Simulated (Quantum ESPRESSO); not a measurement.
# Magnetic state of MnCoO4 from several starts

A self-consistent run ends on one state, which hangs on the start. Several orders of MnCoO4 are started in Quantum ESPRESSO and their energies compared.

Method: PBE; plane waves with GBRV 1.5 PBE potentials, no spin-orbit coupling, in Quantum ESPRESSO 7.5.

### 1. Set-up

The structure is orthorhombic, space group Cmmm (No. 65). The conventional cell has a = 6.131 Å, b = 6.186 Å, c = 2.917 Å, α = 90.00°, β = 90.00°, γ = 90.00°. Nearest to Mn lie 6 O at 1.91 Å. Co has 6 O at 1.84 to 1.87 Å nearest. Nearest to O lie 2 Co at 1.87 Å and 1 Mn at 1.91 Å. Nearest to O lie 1 Co at 1.84 Å and 2 Mn at 1.91 Å. Farther neighbours and most contacts between anions are not listed.

The cell comes from Materials Project 2023-11-01, a database of computed structures, and need not be the stable phase.

### 2. Run 1, typed as ferro ++

The signs are those of the starting moments on the seeded atoms, the atoms that are given a moment.

ASE passes magmoms on as starting_magnetization. pw.x reads values of 1 or more as Bohr magnetons; where all are smaller, it reads them as fractions of the valence charge.

Input file pw.py:

```python
from ase import Atoms
from ase.calculators.espresso import Espresso, EspressoProfile

atoms = Atoms(['Mn', 'Co', 'O', 'O', 'O', 'O'],
    cell=[[3.065429, -3.092808, 0.0],
         [3.065429, 3.092808, 0.0],
         [0.0, 0.0, 2.916593]],
    scaled_positions=[[0.0, 0.0, 0.5],
         [0.5, 0.5, 0.0],
         [0.690421, 0.309579, 0.5],
         [0.200367, 0.200367, 0.0],
         [0.799633, 0.799633, 0.0],
         [0.309579, 0.690421, 0.5]],
    pbc=True,
    magmoms=[4.5, 3.0, 0.0, 0.0, 0.0, 0.0])
input_data = {
    'control': {'calculation': 'scf', 'prefix': 'pwscf', 'outdir': './tmp', 'disk_io': 'nowf'},
    'system': {'ecutwfc': 40.0, 'ecutrho': 280.0, 'nbnd': 42, 'occupations': 'smearing', 'smearing': 'fd', 'degauss': 0.00367493, 'nspin': 2},
    'electrons': {'conv_thr': 1.2e-08, 'electron_maxstep': 150, 'mixing_beta': 0.3},
}
atoms.calc = Espresso(
    profile=EspressoProfile(command='mpirun -n 2 pw.x -nk 2', pseudo_dir='pseudo'),
    pseudopotentials={'Co': 'co_pbe_v1.2.uspp.F.UPF', 'Mn': 'mn_pbe_v1.5.uspp.F.UPF', 'O': 'o_pbe_v1.2.uspp.F.UPF'},
    input_data=input_data,
    kpts=(8, 8, 8),
    koffset=(0, 0, 0))
energy = atoms.get_potential_energy(force_consistent=True)
print(f'free energy: {energy:.6f} eV')
print('site moments (muB):', atoms.get_magnetic_moments().round(3))
```

The run is started by

```sh
$ OMP_NUM_THREADS=1 python3 pw.py > pw.log
```

The log of the run:

```text
free energy: -8692.338772 eV
site moments (muB): [ 2.22  -0.543 -0.082  0.004  0.004 -0.082]

--- espresso.pwo ---
Program PWSCF v.7.5 starts

Warning: card &CELL ignored
Warning: card &FCP ignored
Warning: card &RISM ignored

     Message from routine setup:
     using ibrav=0 with symmetry is DISCOURAGED, use correct ibrav instead

     K-points division:     npool     =       2
     Subspace diagonalization in iterative solution of the eigenvalue problem:

     G-vector sticks info
     --------------------
     sticks:   dense  smooth     PW     G-vecs:    dense   smooth      PW
     Sum        1501     865    277                29525    12703    2273

     Using Slab Decomposition

     bravais-lattice index     =            0
     lattice parameter (alat)  =       8.2290  a.u.
     unit-cell volume          =     373.2043 (a.u.)^3
     number of atoms/cell      =            6
     number of atomic types    =            3
     number of electrons       =        56.00
     number of Kohn-Sham states=           42
     kinetic-energy cutoff     =      40.0000  Ry
     charge density cutoff     =     280.0000  Ry
     scf convergence threshold =      1.2E-08
     mixing beta               =       0.3000
     number of iterations used =            8  plain     mixing
     Exchange-correlation= SLA  PW   PBE  PBE
                           (   1   4   3   4   0   0   0)

     celldm(1)=   8.228953  celldm(2)=   0.000000  celldm(3)=   0.000000
     celldm(4)=   0.000000  celldm(5)=   0.000000  celldm(6)=   0.000000

     crystal axes: (cart. coord. in units of alat)
               a(1) = (   0.703956  -0.710243   0.000000 )
               a(2) = (   0.703956   0.710243   0.000000 )
               a(3) = (   0.000000   0.000000   0.669777 )

     reciprocal axes: (cart. coord. in units 2 pi/alat)
               b(1) = (  0.710272 -0.703984  0.000000 )
               b(2) = (  0.710272  0.703984 -0.000000 )
               b(3) = ( -0.000000  0.000000  1.493035 )

     PseudoPot. # 1 for Mn read from file:
     mn_pbe_v1.5.uspp.F.UPF
     Pseudo is Ultrasoft + core correction, Zval = 15.0
     Generated by new atomic code, or converted to UPF format
     Using radial grid of  859 points,  6 beta functions with:
                l(1) =   0
                l(2) =   0
                l(3) =   1
                l(4) =   1
                l(5) =   2
                l(6) =   2
     Q(r) pseudized with  8 coefficients,  rinner =    0.950   0.950   0.950
                                                       0.950   0.950

     PseudoPot. # 2 for Co read from file:
     co_pbe_v1.2.uspp.F.UPF
     Pseudo is Ultrasoft + core correction, Zval = 17.0
     Generated by new atomic code, or converted to UPF format
     Using radial grid of  863 points,  6 beta functions with:
                l(1) =   0
                l(2) =   0
                l(3) =   1
                l(4) =   1
                l(5) =   2
                l(6) =   2
     Q(r) pseudized with  8 coefficients,  rinner =    1.200   1.200   1.200
                                                       1.200   1.200

     PseudoPot. # 3 for O  read from file:
     o_pbe_v1.2.uspp.F.UPF
     Pseudo is Ultrasoft + core correction, Zval =  6.0
     Generated by new atomic code, or converted to UPF format
     Using radial grid of  737 points,  5 beta functions with:
                l(1) =   0
                l(2) =   0
                l(3) =   1
                l(4) =   1
                l(5) =   2
     Q(r) pseudized with  8 coefficients,  rinner =    0.900   0.900   0.900
                                                       0.900   0.900

     atomic species   valence    mass     pseudopotential
     Mn               15.00    54.93804     Mn( 1.00)
     Co               17.00    58.93319     Co( 1.00)
     O                 6.00    15.99900     O ( 1.00)

     Starting magnetic structure
     atomic species   magnetization
     Mn              0.300
     Co              0.176
     O               0.000

      8 Sym. Ops., with inversion, found

   Cartesian axes

     site n.     atom                  positions (alat units)
         1        Mn     tau(   1) = (   0.0000000   0.0000000   0.3348884  )
         2        Co     tau(   2) = (   0.7039561   0.0000000   0.0000000  )
         3        O      tau(   3) = (   0.7039561  -0.2704906   0.3348884  )
         4        O      tau(   4) = (   0.2820991   0.0000000   0.0000000  )
         5        O      tau(   5) = (   1.1258130   0.0000000   0.0000000  )
         6        O      tau(   6) = (   0.7039561   0.2704906   0.3348884  )

     number of k points=   105  Fermi-Dirac smearing, width (Ry)=  0.0037

     Number of k-points >= 100: set verbosity='high' to print them.

     Dense  grid:    29525 G-vectors     FFT dimensions: (  45,  45,  30)

     Smooth grid:    12703 G-vectors     FFT dimensions: (  36,  36,  24)

     Check: negative core charge=   -0.000039
     Generating pointlists ...
     new r_m :   0.1806 (alat units)  1.4863 (a.u.) for type    1
     new r_m :   0.1740 (alat units)  1.4320 (a.u.) for type    2
     new r_m :   0.1740 (alat units)  1.4320 (a.u.) for type    3

     Initial potential from superposition of free atoms

     starting charge      54.4999, renormalised to      56.0000
     Starting wfcs are   42 randomized atomic wfcs

     Self-consistent Calculation

     iteration #  1     ecut=    40.00 Ry     beta= 0.30
     Davidson diagonalization with overlap
     ethr =  1.00E-02,  avg # of iterations =  5.4

     total energy              =    -636.64765345 Ry
     estimated scf accuracy    <       8.05179201 Ry

     total magnetization       =     6.47 Bohr mag/cell
     absolute magnetization    =     6.52 Bohr mag/cell

     iteration #  2     ecut=    40.00 Ry     beta= 0.30
     Davidson diagonalization with overlap
     ethr =  1.00E-02,  avg # of iterations =  2.0

     total energy              =    -637.49525763 Ry
     estimated scf accuracy    <      10.38741800 Ry

     total magnetization       =     2.79 Bohr mag/cell
     absolute magnetization    =     3.38 Bohr mag/cell

     iteration #  3     ecut=    40.00 Ry     beta= 0.30
     Davidson diagonalization with overlap
     ethr =  1.00E-02,  avg # of iterations =  1.7

     total energy              =    -638.34732019 Ry
     estimated scf accuracy    <       6.72926383 Ry

     total magnetization       =     5.71 Bohr mag/cell
     absolute magnetization    =     5.88 Bohr mag/cell

     [... further iterations left out ...]

     iteration # 50     ecut=    40.00 Ry     beta= 0.30
     Davidson diagonalization with overlap
     ethr =  3.32E-10,  avg # of iterations =  1.2

     total energy              =    -638.87517168 Ry
     estimated scf accuracy    <       0.00000013 Ry

     total magnetization       =     1.80 Bohr mag/cell
     absolute magnetization    =     3.48 Bohr mag/cell

     iteration # 51     ecut=    40.00 Ry     beta= 0.30
     Davidson diagonalization with overlap
     ethr =  2.36E-10,  avg # of iterations =  2.0

     total energy              =    -638.87517185 Ry
     estimated scf accuracy    <       0.00000010 Ry

     total magnetization       =     1.81 Bohr mag/cell
     absolute magnetization    =     3.48 Bohr mag/cell

     iteration # 52     ecut=    40.00 Ry     beta= 0.30
     Davidson diagonalization with overlap
     ethr =  1.83E-10,  avg # of iterations =  1.0

     total energy              =    -638.87517186 Ry
     estimated scf accuracy    <       0.00000002 Ry

     total magnetization       =     1.80 Bohr mag/cell
     absolute magnetization    =     3.48 Bohr mag/cell

     iteration # 53     ecut=    40.00 Ry     beta= 0.30
     Davidson diagonalization with overlap
     ethr =  4.25E-11,  avg # of iterations =  1.1

     Magnetic moment per site  (integrated on atomic sphere of radius R)
     atom   1 (R=0.181)  charge= 11.7179  magn=  2.2205
     atom   2 (R=0.174)  charge= 13.8126  magn= -0.5431
     atom   3 (R=0.174)  charge=  5.0475  magn= -0.0815
     atom   4 (R=0.174)  charge=  5.0735  magn=  0.0035
     atom   5 (R=0.174)  charge=  5.0735  magn=  0.0035
     atom   6 (R=0.174)  charge=  5.0475  magn= -0.0815

     End of self-consistent calculation

     Number of k-points >= 100: set verbosity='high' to print the bands.

     the Fermi energy is    10.4470 ev

!    total energy              =    -638.87517187 Ry
     estimated scf accuracy    <          2.2E-09 Ry
     smearing contrib. (-TS)   =      -0.00200564 Ry
     internal energy E=F+TS    =    -638.87316623 Ry

     The total energy is F=E-TS. E is the sum of the following terms:
     one-electron contribution =    -355.44392726 Ry
     hartree contribution      =     206.37244724 Ry
     xc contribution           =     -87.97485842 Ry
     ewald contribution        =    -401.82682778 Ry

     total magnetization       =     1.80 Bohr mag/cell
     absolute magnetization    =     3.48 Bohr mag/cell

     convergence has been achieved in  53 iterations

=------------------------------------------------------------------------------=
   JOB DONE.
=------------------------------------------------------------------------------=
```

Wall time 10 min (2 MPI ranks of Arm Neoverse V1, shared host); peak memory 0.55 GiB; 21 min of CPU time.

Spin moment in the atom's sphere by atom:

```
atom  spin moment in the atom's sphere (μB)
 Mn1                                   2.22
 Co2                                  -0.54
  O3                                  -0.08
  O4                                   0.00
  O5                                   0.00
  O6                                  -0.08
```

Numbers from this step:

| Quantity | Value |
| --- | --- |
| smearing term TS | 0.02729 eV |
| magnetization | 1.805 μB |
| absolute magnetization | 3.481 μB |
| final state | ferrimagnetic |

The typed signs were not kept.

(Continued in part 2 of 2.)

[Logs and program files are shortened in this print: banners, set-up blocks, solver, clock and traceback lines can be left out without a mark of their own.]

[Logs are printed without paths, hosts, clocks, repeated set-up lines and the standing remarks that a program may print on its own settings, such as how far it seeks lower states.]

[Hosts, paths, dates, database ids (printed as entryN), source tags and the programs' standing remarks are cut or masked in the printed files.]

[Where a cell is said to come from a database of computed structures, the database is the Materials Project.]
